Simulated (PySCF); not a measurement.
Method: TPSSh-D3(BJ)/def2-TZVP // PBE-D3(BJ)/def2-SVP (PySCF 2.14.0). Gas-phase values, no solvent. One relaxed conformer stands for a flexible species; it need not be the lowest. 

Reference species: [Nb(OH)5] (neutral, multiplicity 1).

```yaml
HOMO: -7.68 eV
charge on the central atom (Mulliken): 1.92 e
LUMO: -2.14 eV
```

Changed species: [Nb(OH)(NH2)4] (4 of 5 OH replaced by NH2; the reference has 0 of 5 OH replaced by NH2).

Task: What does the change do to the HOMO, charge on the central atom (Mulliken) and LUMO?

Result: the HOMO rises by 1.60 eV, to -6.08 eV; the charge on the central atom (Mulliken) falls by 0.11 e, to 1.81 e; the LUMO rises by 0.84 eV, to -1.30 eV.
